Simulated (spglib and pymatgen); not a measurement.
Space group Fm-3m (No. 225); a = 10.6961 Å, b = 10.6961 Å, c = 10.6961 Å, α = 90.00°, β = 90.00°, γ = 90.00°

| atom | site | symmetry | x | y | z |
|---|---|---|---|---|---|
| Rb | 8c | -43m | 0.2500 | 0.2500 | 0.2500 |
| Tm | 4a | m-3m | 0.0000 | 0.0000 | 0.0000 |
| Ag | 4b | m-3m | 0.5000 | 0.5000 | 0.5000 |
| Cl | 24e | 4m.m | 0.0000 | 0.0000 | 0.2429 |

### Question
List all atoms of the conventional cell.

### Answer
40 atoms, in fractional coordinates:

```
atom       x       y       z
----  ------  ------  ------
Rb    0.2500  0.2500  0.2500
Rb    0.2500  0.2500  0.7500
Rb    0.2500  0.7500  0.2500
Rb    0.2500  0.7500  0.7500
Rb    0.7500  0.2500  0.2500
Rb    0.7500  0.2500  0.7500
Rb    0.7500  0.7500  0.2500
Rb    0.7500  0.7500  0.7500
Tm    0.0000  0.0000  0.0000
Tm    0.0000  0.5000  0.5000
Tm    0.5000  0.0000  0.5000
Tm    0.5000  0.5000  0.0000
Ag    0.0000  0.0000  0.5000
Ag    0.0000  0.5000  0.0000
Ag    0.5000  0.0000  0.0000
Ag    0.5000  0.5000  0.5000
Cl    0.0000  0.0000  0.2429
Cl    0.0000  0.0000  0.7571
Cl    0.0000  0.2429  0.0000
Cl    0.0000  0.2571  0.5000
Cl    0.0000  0.5000  0.2571
Cl    0.0000  0.5000  0.7429
Cl    0.0000  0.7429  0.5000
Cl    0.0000  0.7571  0.0000
Cl    0.2429  0.0000  0.0000
Cl    0.2429  0.5000  0.5000
Cl    0.2571  0.0000  0.5000
Cl    0.2571  0.5000  0.0000
Cl    0.5000  0.0000  0.2571
Cl    0.5000  0.0000  0.7429
Cl    0.5000  0.2429  0.5000
Cl    0.5000  0.2571  0.0000
Cl    0.5000  0.5000  0.2429
Cl    0.5000  0.5000  0.7571
Cl    0.5000  0.7429  0.0000
Cl    0.5000  0.7571  0.5000
Cl    0.7429  0.0000  0.5000
Cl    0.7429  0.5000  0.0000
Cl    0.7571  0.0000  0.0000
Cl    0.7571  0.5000  0.5000
```

The structure is the DFT-relaxed one (GGA, GGA+U or r2SCAN) of Materials Project entry mp-1111628. By spglib and pymatgen, symprec 0.01 Å.
